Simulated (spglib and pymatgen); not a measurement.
Simulated powder pattern, Fe Kα, λ = 1.93735 Å (kinematic, ideal powder, no thermal factors, no anomalous dispersion; the 14 strongest lines at most, above 1 %, up to 2θ = 90°):

```tsv
2θ (°)	I/Imax (%)
27.71	8.8
36.02	38
39.59	51
42.92	52
46.04	4.6
49.01	100
51.86	15
57.24	20
67.16	14
69.51	11
71.84	21
74.13	17
78.64	16
80.86	4.4
```

Q: To which candidate does the pattern belong?
A. Nb3TeI7, P6₃mc (No. 186), a = b = 7.7318 Å, c = 14.4293 Å, α = β = 90.00°, γ = 120.00°
B. Nb(Te2I3)2, P-1 (No. 2), a = 8.3247 Å, b = 11.5273 Å, c = 12.3479 Å, α = 111.46°, β = 107.39°, γ = 98.42°
C. Nb3Sb2Te5, I-43m (No. 217), a = b = c = 9.9075 Å, α = β = γ = 90.00°
D. Nb12TlTe16, Cm (No. 8), a = 21.6781 Å, b = 7.3629 Å, c = 10.8461 Å, α = γ = 90.00°, β = 119.99°

A: C, Nb3Sb2Te5, I-43m (No. 217), a = b = c = 9.9075 Å, α = β = γ = 90.00°

Other candidates: Nb3TeI7, DFT-relaxed, Materials Project mp-29689; Nb12TlTe16, DFT-relaxed, Materials Project mp-1220786; Nb(Te2I3)2, DFT-relaxed, Materials Project mp-570873.

Structure: Materials Project mp-569571, relaxed with DFT. Worked out with spglib and pymatgen to 0.01 Å.
